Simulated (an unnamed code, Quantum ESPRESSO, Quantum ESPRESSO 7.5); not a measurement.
# 1T-ZnBrI, 1 layer: biaxial strain by an ASE script

How do the band edges of 1T-ZnBrI, 1 layer move against the vacuum when the sheet is stretched?

Main program and level: Quantum ESPRESSO 7.5; plane-wave DFT, PBE, GBRV ultrasoft pseudopotentials (geometry by the unnamed code with PAW datasets; geometry under PBE).

### 1. The starting structure

The cell holds 3 atoms: 1 I, 1 Zn and 1 Br. Its edges and angles: a = 3.707 Å, b = 3.707 Å, c = 17.459 Å, α = 90.0°, β = 90.0°, γ = 120.0°. It derives from ZnBrI. Vacuum lies along c.

This sheet is a model structure: its symmetry is held, and its stability is not tested here.

### 2. Relaxation with the unnamed code

The geometry comes first, from a plane-wave PAW code, so that the later runs on this slab share one structure.

The input, input.yaml:

```yaml
crystal:
  lattice:
    - [3.707297, 0.0, 0.0]
    - [-1.8536485, 3.2106133814, 0.0]
    - [0.0, 0.0, 17.4591155475]
  atoms:
    - { symbol: I, position: [0.6666666667, 0.3333333333, 0.4295750251] }
    - { symbol: Zn, position: [0.0, 0.0, 0.5109484369] }
    - { symbol: Br, position: [0.3333333333, 0.6666666667, 0.5704249749] }
kpoints:
  mp_grid: { grid: [12, 12, 1] }
hamiltonian:
  xc: pbe
scf:
  occupations: { method: fermi_dirac, width: 0.05 }
  convergence: { dr2_threshold: 1.0e-08 }
efield:
  axis: 3
  dipole_correction: true
  ramp_position: 0.97
  ramp_width: 0.04
relax:
  f_tol: 0.01
  cell: { fix: [c, alpha, beta] }
output:
  write_potential: true
  write_density: true
  volumetric_format: npy
```

On the command line:

```bash
$ dft run input.yaml --threads 4 --pin off --max-ram 8192MiB --backend cpu --events-out ev --progress --plain --runs-dir out
```

Planned after this: the script; running the series: PBE, SSSP efficiency; the arithmetic. Settings of the main run: cutoff 40 Ry, smearing, fd smearing, smearing width 0.002 Ry, SCF threshold 1.00e-9, maxstep 100, strains (-0.03, -0.015, 0, 0.015, 0.03), filled 17, k 12, k2 12, gbrv-pbe-1.5 potentials, 12×12×1 k-mesh, assume isolated esm, esm bc bc1.

**Question.** What will these runs give for the C11 + C12, heights clamped, PBE, GBRV ultrasoft; and gap on the mesh at zero strain, PBE, GBRV ultrasoft?

The sheet's biaxial stiffness comes to 60 N/m and its gap at zero strain to 2.19 eV (PBE, GBRV ultrasoft). From −3 % to +3 % the gap on the mesh goes from 2.08 to 2.26 eV; it is indirect at every strain. Heights are clamped under strain, which makes a sheet with several atomic planes too stiff.

| Item | Value |
| --- | --- |
| C11 + C12, heights clamped, PBE, GBRV ultrasoft | 60 N/m |
| gap on the mesh at zero strain, PBE, GBRV ultrasoft | 2.19 eV |
| valence top below the mean of the two vacuum levels at zero strain, PBE, GBRV ultrasoft | 6.15 eV |
| shift of the valence top per unit biaxial strain, PBE, GBRV ultrasoft | -9.6 eV |
| shift of the conduction bottom per unit biaxial strain, PBE, GBRV ultrasoft | -6.7 eV |
| C11 + C12, heights clamped, PBE, SSSP efficiency | 60 N/m |
| gap on the mesh at zero strain, PBE, SSSP efficiency | 2.18 eV |
| valence top below the mean of the two vacuum levels at zero strain, PBE, SSSP efficiency | 6.14 eV |
| shift of the valence top per unit biaxial strain, PBE, SSSP efficiency | -9.7 eV |
| shift of the conduction bottom per unit biaxial strain, PBE, SSSP efficiency | -6.7 eV |

Semilocal gaps are too small. The sheet carries a dipole, so the two faces have unlike vacuum levels and the zero lies between them. Spin-orbit coupling is left out; depending on the atoms that carry the levels of interest, it can split and shift them by tens to hundreds of meV.

Wall times in the study that this comes from, which may hold more runs than are used here (PBE, ZnIBr, k-mesh 12×12×1), on shared hosts:

| program | run | atoms | cutoff | hardware | wall time |
| --- | --- | --- | --- | --- | --- |
| unnamed code | cell relaxation | 3 | 420 eV | 4 threads of Arm Neoverse V2 | 13 s |

[Logs are printed without paths, hosts, clocks, repeated set-up lines and the standing remarks that a program may print on its own settings, such as how far it seeks lower states.]

[Hosts, paths, dates, database ids (printed as entryN), source tags and the programs' standing remarks are cut or masked in the printed files.]

[Maps of the electrostatic potential energy from the unnamed code leave out the sawtooth potential of an applied field or a dipole correction, so their vacuum need not be flat; planar profiles and work functions include it.]
